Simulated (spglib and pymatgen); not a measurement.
Space group Pnnm (No. 58); a = 7.2073 Å, b = 9.3330 Å, c = 2.9056 Å, α = 90.00°, β = 90.00°, γ = 90.00°

```
atom  site  symmetry       x       y       z
----  ----  --------  ------  ------  ------
Cr      4g       ..m  0.3078  0.3614  0.0000
Cr      4g       ..m  0.0644  0.6395  0.0000
B       4g       ..m  0.6164  0.0370  0.0000
B       4g       ..m  0.6239  0.2274  0.0000
Ir      4g       ..m  0.1238  0.1054  0.0000
```

### Question
How many optical modes are there at Γ, of which symmetry, and which show in IR and Raman spectra?

### Answer
Point group mmm, 20 atoms in the primitive cell, 60 modes. Γ = 10Ag + 10B1g + 5B2g + 5B3g + 5Au + 5B1u + 10B2u + 10B3u. Acoustic: B1u + B2u + B3u. IR active: 4B1u + 9B2u + 9B3u. Raman active: 10Ag + 10B1g + 5B2g + 5B3g. Silent: 5Au. (Labels as in phonopy's character tables, standard setting.)

### Question
Which tensor components does the point group allow?

### Answer
```
Property                                                                                Value
------------------------  -------------------------------------------------------------------
Point group                                                                               mmm
Centre of inversion                                                                       yes
Chiral (Sohncke) group                                                                     no
Spontaneous polarisation                                                            forbidden
Dielectric tensor                                       3 independent; non-zero ε11, ε22, ε33
Piezoelectric tensor                                                                 all zero
Elastic tensor            9 independent; non-zero C11, C12, C13, C22, C23, C33, C44, C55, C66
```

(Cartesian frame: a along x, b in the xy plane; Voigt indices.)

The structure is the DFT-relaxed one (GGA, GGA+U or r2SCAN) of Materials Project entry mp-1188995. Worked out with spglib and pymatgen to 0.01 Å.
